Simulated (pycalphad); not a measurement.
Source of the numbers: pycalphad with the COST 507 light-alloy database (1999); pressure 1 atm. These are 1990s assessments: newer ones move some temperatures and phases. Amounts are mole fractions of atoms. Diffusion is slow at the low end, where real alloys seldom reach equilibrium.

**Question.** Give the equilibrium state of Ti-5.56Ta (at.%) at 702 °C.

**Answer.** 
```
T = 975.00 K, P = 101325 Pa, N = 1 mol of atoms
G = -44253 J/mol, H = 21347 J/mol, S = 67.28 J/(mol K)  (SER reference)
chemical potentials (J/mol): Ti -43411, Ta -58559
phase             fraction      x(Ti)      x(Ta)
HCP_A3              0.8200     0.9683     0.0317
BCC_A2              0.1800     0.8357     0.1643
```

BCC_A2 is bcc; HCP_A3 is hcp.
